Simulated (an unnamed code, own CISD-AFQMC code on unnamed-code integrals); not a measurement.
CH4SSi, SMILES `[SiH3][C]S` (excited triplet; Si–C–S–H torsion 103°) (charge 0, multiplicity 3). This triplet is an excited state, 0.50 eV above the relaxed singlet at the level frozen-core CCSD(T)/cc-pVTZ // PBE0-D3(BJ)/def2-TZVP (unnamed code).

Cartesian coordinates (Å):
```xyz
7

Si    -0.9827     0.3615    -0.4579
C      0.6756    -0.2859    -0.8418
S      2.2869    -0.2531    -0.4007
H     -1.4988    -0.2367     0.8059
H     -1.9092     0.0145    -1.5641
H     -0.9400     1.8426    -0.3037
H      2.3681    -1.4429     0.2401
```
Charge 0, spin multiplicity 3.

Frozen-core correlation energies in cc-pVDZ at a geometry from PBE0-D3(BJ)/def2-TZVP, on an HF energy of -726.57120 Ha (<S^2> = 2.03). Wave-function levels are from the unnamed code, the walk from an own CISD-AFQMC code on the unnamed code integrals (time step 0.005/Ha, trial state from CCSD amplitudes, largest double 0.02).

```json
[
 {"level": "MP2", "correlation energy (mHa)": "-321.0"},
 {"level": "CCSD", "correlation energy (mHa)": "-375.4"},
 {"level": "CCSD(T)", "correlation energy (mHa)": "-386.1"}
]
```

**Question.** What correlation energy does phaseless AFQMC give, and where does it lie among these levels?

**Answer.** -387.7 ± 0.2 mHa (one standard error). AFQMC minus each level: MP2 -66.7 mHa, CCSD -12.3 mHa, CCSD(T) -1.7 mHa.
